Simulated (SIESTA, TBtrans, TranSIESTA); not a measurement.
# SZ against a PBE, DZP reference: molecules between atomic chains

How far does the conductance move between the reference level (PBE, DZP, open boundaries) and SZ, and what does the change save or cost?

How it was computed: SIESTA 5.4.2 with TranSIESTA and TBtrans: numerical atomic orbitals, PseudoDojo norm-conserving files converted to PSML, energy shift 0.01 Ry unless named, half-infinite leads by self-energies, 300 K. The conductance is the thermal mean of T(E) in units of G0 = 2e²/h for one cell. Reference: PBE, DZP, open boundaries. Compared level: one orbital a valence shell, no polarisation. Both levels of a row ran on one geometry, relaxed or as built as listed.

What came out:

```
row                                        junction  relaxed  channels of the lead, reference  G (G0), reference  G (G0), SZ  ratio  r.m.s. difference of T(E), ±0.6 eV  core-min, reference  core-min, SZ
  1       thiophenedithiolate between two Al chains       no                             2.00              0.541       0.749   1.39                                0.11                  2.6           1.7
  2        butadienedithiolate between two C chains       no                             2.00              0.342       0.239  0.700                                0.11                  1.5          0.82
  3          ethenedithiolate between two Al chains      yes                             2.00              0.188       0.319   1.70                                0.12                  1.9           1.3
  4            furandithiolate between two C chains      yes                             2.00              0.181       0.121  0.666                               0.074                  3.4           1.2
  5      hexatrienedithiolate between two Al chains       no                             2.00              0.147       0.227   1.55                                0.11                  5.5           2.7
  6        1,4-benzenediamine between two Au chains       no                             1.00              0.112       0.313   2.80                                0.36                  1.7           3.7
  7       1,2-ethanedithiolate between two C chains       no                             2.00             0.0687      0.0601  0.874                              0.0089                  2.2           1.1
  8     bithiophenedithiolate between two Al chains       no                             2.00             0.0413      0.0351  0.848                              0.0094                  2.8           1.7
  9     1,7-heptanedithiolate between two Pt chains       no                             4.00             0.0286     0.00590  0.206                               0.018                  2.4           1.6
 10        1,3-propanediamine between two Au chains       no                             1.00             0.0185      0.0167  0.903                              0.0036                  1.3          0.75
 11      1,3-diethynylbenzene between two Al chains      yes                             2.00             0.0142      0.0399   2.81                               0.059                  3.1           2.0
 12         stilbenedithiolate between two C chains       no                             2.00            0.00987     0.00941  0.954                                0.11                  2.4          0.97
 13      1,5-pentanedithiolate between two C chains       no                             2.00            0.00540     0.00550   1.02                              0.0091                  2.1           1.1
 14  2,7-naphthalenedithiolate between two C chains       no                             2.00            0.00148     0.00146  0.985                              9.6e−4                  1.3          0.69
```

**Reading.** 4 of the 14 junctions come within 10 % of PBE with DZP, and 11 within a factor of 2. The geometric mean of the ratios, exp of the mean of their logarithms, is exp(0.041) = 1.04; ratios over 1.02: 5, under 0.98: 7; without the row that departs most the mean is 1.18. The largest departure in the logarithm is row 9 (1,7-heptanedithiolate between two Pt chains), a ratio of 0.206. For the 11 junctions whose T(E_F) is under a tenth of their lead's channels the median departure is a factor of 1.18, for the other 3 a factor of 1.43. The cost is 0.36 to 2.2 times that of the reference, 0.57 at the median. The cheaper level serves for the order of magnitude, not for 10 %.

What the numbers leave out: DZP is a reference here, not the truth: the basis is incomplete, most of all across vacuum, semilocal functionals misplace levels, and spin-orbit coupling is left out. No row is spin-polarised, though low-coordinated Pt can carry moments. Times come from shared hosts. Of the 296 sessions of this class, the number left out whole is 172, for an early edition of the runs, faulty files, no convergence, a gapped lead or one at a band edge, G over 15 % from T(E_F), a Fermi level near vacuum, forces over 9 eV/Å or a relaxation far from its end, over 0.1 electron out of balance, couplings past the next layer or a poor join to the electrodes, a rerun that disagreed, or no guest. 89 sessions, partly the same, have records that are kept apart from joined tables.

Wall times in the study that this comes from, which may hold more runs than are used here (PBE), on shared hosts:

| program | run | formula | atoms | k-mesh | basis | transverse mesh | hardware | runs | wall time |
| --- | --- | --- | --- | --- | --- | --- | --- | --- | --- |
| SIESTA | SCF | Al; C | 4 to 6 | 1×1×2 | DZP; SZ | 1×1 | 2 MPI ranks of Arm Neoverse V1 | 4 | 2.6 to 8.1 s each |
| TranSIESTA | SCF | Al12H2C4S3; H5C15S | 21 to 42 | 1×1×2 | DZP; SZ | 1×1 | 2 MPI ranks of Arm Neoverse V1 | 4 | 26 to 68 s each |
| TBtrans | transmission | Al12H2C4S3; H5C15S | 21 to 42 | 1×1×2 | DZP; SZ | 1×1 | 2 MPI ranks of Arm Neoverse V1 | 4 | 0.71 to 6.7 s each |
| SIESTA | SCF | C; Au; Pt | 3 to 6 | 1×1×2 | DZP; SZ | 1×1 | 1 thread of Intel Xeon 6975P-C (Granite Rapids) | 8 | 4 to 18 s each |
| TranSIESTA | SCF | various | 25 to 35 | 1×1×2 | DZP; SZ | 1×1 | 1 thread of Intel Xeon 6975P-C (Granite Rapids) | 8 | 37 s to 3.6 min each |
| TBtrans | transmission | various | 25 to 35 | 1×1×2 | DZP; SZ | 1×1 | 1 thread of Intel Xeon 6975P-C (Granite Rapids) | 8 | 1.1 to 8.6 s each |
| SIESTA | relaxation | Al6HCS | 18 | 1×1×3 | DZP | – | 4 MPI ranks of Arm Neoverse V2 | 1 | 3.3 min |
| SIESTA | SCF | Al | 4 | 1×1×2 | DZP; SZ | 1×1 | 4 MPI ranks of Arm Neoverse V2 | 2 | 2 to 3.7 s each |
| TranSIESTA | SCF | Al6HCS | 18 | 1×1×2 | DZP; SZ | 1×1 | 4 MPI ranks of Arm Neoverse V2 | 2 | 16 to 24 s each |
| TBtrans | transmission | Al6HCS | 18 | 1×1×2 | DZP; SZ | 1×1 | 4 MPI ranks of Arm Neoverse V2 | 2 | 0.62 to 1.3 s each |
| SIESTA | relaxation | H2C20S2O | 25 | 1×1×4 | DZP | – | 2 MPI ranks of Intel Xeon 6975P-C (Granite Rapids) | 1 | 7.6 min |
| SIESTA | SCF | C | 6 | 1×1×2 | DZP; SZ | 1×1 | 2 MPI ranks of Intel Xeon 6975P-C (Granite Rapids) | 2 | 4.6 to 10 s each |
| TranSIESTA | SCF | H2C20S2O | 25 | 1×1×2 | DZP; SZ | 1×1 | 2 MPI ranks of Intel Xeon 6975P-C (Granite Rapids) | 2 | 31 to 85 s each |
| TBtrans | transmission | H2C20S2O | 25 | 1×1×2 | DZP; SZ | 1×1 | 2 MPI ranks of Intel Xeon 6975P-C (Granite Rapids) | 2 | 0.92 to 5.9 s each |
| SIESTA | SCF | Al; C | 4 to 6 | 1×1×2 | DZP; SZ | 1×1 | 1 thread of Intel Xeon Platinum 8259CL at 2.50GHz (Skylake/Cascade Lake) | 4 | 7.1 to 30 s each |
| TranSIESTA | SCF | Al6H3C3S; H2C9S | 24 to 26 | 1×1×2 | DZP; SZ | 1×1 | 1 thread of Intel Xeon Platinum 8259CL at 2.50GHz (Skylake/Cascade Lake) | 4 | 60 s to 4.9 min each |
| TBtrans | transmission | Al6H3C3S; H2C9S | 24 to 26 | 1×1×2 | DZP; SZ | 1×1 | 1 thread of Intel Xeon Platinum 8259CL at 2.50GHz (Skylake/Cascade Lake) | 4 | 1.3 to 13 s each |
| SIESTA | SCF | Al | 4 | 1×1×2 | DZP; SZ | 1×1 | 2 MPI ranks of Intel Xeon Platinum 8488C (Sapphire Rapids) | 2 | 4.1 to 8.9 s each |
| TranSIESTA | SCF | Al3HC2S | 28 | 1×1×2 | DZP; SZ | 1×1 | 2 MPI ranks of Intel Xeon Platinum 8488C (Sapphire Rapids) | 2 | 46 to 73 s each |
| TBtrans | transmission | Al3HC2S | 28 | 1×1×2 | DZP; SZ | 1×1 | 2 MPI ranks of Intel Xeon Platinum 8488C (Sapphire Rapids) | 2 | 0.98 to 2.6 s each |
| SIESTA | relaxation | Al6H2C5 | 26 | 1×1×3 | DZP | – | 2 MPI ranks of Intel Xeon Platinum 8559C (Emerald Rapids) | 1 | 21 min |
| SIESTA | SCF | Al; C | 4 to 6 | 1×1×2 | DZP; SZ | 1×1 | 2 MPI ranks of Intel Xeon Platinum 8559C (Emerald Rapids) | 4 | 3.1 to 7.9 s each |
| TranSIESTA | SCF | Al6H2C5; H10C21S2 | 26 to 33 | 1×1×2 | DZP; SZ | 1×1 | 2 MPI ranks of Intel Xeon Platinum 8559C (Emerald Rapids) | 4 | 28 to 83 s each |
| TBtrans | transmission | Al6H2C5; H10C21S2 | 26 to 33 | 1×1×2 | DZP; SZ | 1×1 | 2 MPI ranks of Intel Xeon Platinum 8559C (Emerald Rapids) | 4 | 0.88 to 6 s each |
| SIESTA | SCF | C | 6 | 1×1×2 | DZP; SZ | 1×1 | 1 thread of AMD EPYC 9R45 (Zen 5) | 2 | 3.6 to 6.8 s each |
| TranSIESTA | SCF | H3C13S | 34 | 1×1×2 | DZP; SZ | 1×1 | 1 thread of AMD EPYC 9R45 (Zen 5) | 2 | 37 to 65 s each |
| TBtrans | transmission | H3C13S | 34 | 1×1×2 | DZP; SZ | 1×1 | 1 thread of AMD EPYC 9R45 (Zen 5) | 2 | 0.92 to 5.8 s each |

Each time is that of one step. Some steps read the files of earlier runs, which need not all be listed here.

[Logs are printed without paths, hosts, clocks, repeated set-up lines and the standing remarks that a program may print on its own settings, such as how far it seeks lower states.]
